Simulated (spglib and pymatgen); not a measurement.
**Yb₂TeO₆: one structure**

Space group P321 (No. 150); a = b = 9.3294 Å, c = 5.2575 Å, α = β = 90.00°, γ = 120.00°

```tsv
atom	site	symmetry	x	y	z
Yb	3f	.2.	0.7160	0.7160	0.5000
Yb	3e	.2.	0.0000	0.6296	0.0000
Te	2d	3..	0.3333	0.6667	0.4914
Te	1a	32.	0.0000	0.0000	0.0000
O	6g	1	0.2484	0.4681	0.2899
O	6g	1	0.5542	0.1367	0.2973
O	6g	1	0.1970	0.1140	0.2066
```

Primitive lattice vectors (Å):
```
 9.3294   0.0000   0.0000
-4.6647   8.0795   0.0000
 0.0000   0.0000   5.2575
```

Problem. Give the reciprocal lattice vectors (with 2π) and the volume of the Brillouin zone.

Solution. rows in 1/Å:
```
0.6735  0.3888  0.0000
0.0000  0.7777  0.0000
0.0000  0.0000  1.1951
```

Zone volume 0.6259 Å⁻³.

Problem. How many irreducible k-points remain of a Γ-centred 4×4×6 mesh, with time reversal?

Solution. 18 of 96.

Coordinates from mp-8504 of the Materials Project (computed, not measured). Analysis: spglib and pymatgen, 0.01 Å.
